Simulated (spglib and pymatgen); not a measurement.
## K₃Mg₂Cl₇ in I4/mmm

Space group I4/mmm (No. 139); a = b = 4.9518 Å, c = 25.3631 Å, α = β = γ = 90.00°

| atom | site | symmetry | x | y | z |
|---|---|---|---|---|---|
| K | 4e | 4mm | 0.0000 | 0.0000 | 0.3180 |
| K | 2b | 4/mmm | 0.0000 | 0.0000 | 0.5000 |
| Mg | 4e | 4mm | 0.0000 | 0.0000 | 0.0993 |
| Cl | 8g | 2mm. | 0.0000 | 0.5000 | 0.0958 |
| Cl | 4e | 4mm | 0.0000 | 0.0000 | 0.1964 |
| Cl | 2a | 4/mmm | 0.0000 | 0.0000 | 0.0000 |

How many optical modes are there at Γ, of which symmetry, and which show in IR and Raman spectra?

Point group 4/mmm, 12 atoms in the primitive cell, 36 modes. Γ = 4A1g + B1g + 5Eg + 6A2u + B2u + 7Eu. Acoustic: A2u + Eu. IR active: 5A2u + 6Eu. Raman active: 4A1g + B1g + 5Eg. Silent: B2u. (Labels as in phonopy's character tables, standard setting.)

Can this crystal be polar, piezoelectric or chiral, and how many independent tensor components has it?


- Point group: 4/mmm
- Centre of inversion: yes
- Chiral (Sohncke) group: no
- Spontaneous polarisation: forbidden
- Dielectric tensor: 2 independent; non-zero ε11, ε22, ε33
- Piezoelectric tensor: all zero
- Elastic tensor: 6 independent; non-zero C11, C12, C13, C22, C23, C33, C44, C55, C66

(Cartesian frame: a along x, b in the xy plane; Voigt indices.)

The structure is the DFT-relaxed one (GGA, GGA+U or r2SCAN) of Materials Project entry mp-1211609. (spglib and pymatgen; tolerance 0.01 Å.)
